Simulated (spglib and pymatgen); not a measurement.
# RbCNO in Ima2

Space group Ima2 (No. 46); a = 7.532 Å, b = 6.386 Å, c = 6.412 Å, α = β = γ = 90.00°

```json
[
 {"atom": "Rb", "site": "4a", "symmetry": "..2", "x": "0.0000", "y": "0.0000", "z": "0.2480"},
 {"atom": "C", "site": "4b", "symmetry": "m..", "x": "0.2500", "y": "0.5023", "z": "0.2514"},
 {"atom": "N", "site": "4b", "symmetry": "m..", "x": "0.2500", "y": "0.6336", "z": "0.3847"},
 {"atom": "O", "site": "4b", "symmetry": "m..", "x": "0.2500", "y": "0.3653", "z": "0.1159"}
]
```

In the conventional cell, repeated periodically, the N atom at (0.2500, 0.6336, 0.3847) of the first cell is removed; no atom relaxes.

Q: What space group results, and how do the sites split?

A: Monoclinic, point group m (order 2, from 4), Pearson symbol mP15. Sites in one of the equivalent settings:

Space group Pm (No. 6); a = 6.3857 Å, b = 7.5322 Å, c = 6.4116 Å, α = 90.00°, β = 90.00°, γ = 90.00°

```tsv
atom	site	symmetry	x	y	z
Rb	2c	1	0.0000	0.2500	0.2480
C	1a	m	0.4977	0.0000	0.2514
C	1b	m	0.5023	0.5000	0.2514
N	1a	m	0.3664	0.0000	0.3847
N	1a	m	0.1336	0.0000	0.8847
O	1b	m	0.1347	0.5000	0.6159
O	1b	m	0.3653	0.5000	0.1159
Rb	2c	1	0.5000	0.2500	0.7480
C	1b	m	0.9977	0.5000	0.7514
C	1a	m	0.0023	0.0000	0.7514
N	1b	m	0.8664	0.5000	0.8847
O	1a	m	0.6347	0.0000	0.1159
O	1a	m	0.8653	0.0000	0.6159
```

Coordinates from mp-1219568 of the Materials Project (computed, not measured). By spglib and pymatgen, symprec 0.01 Å.
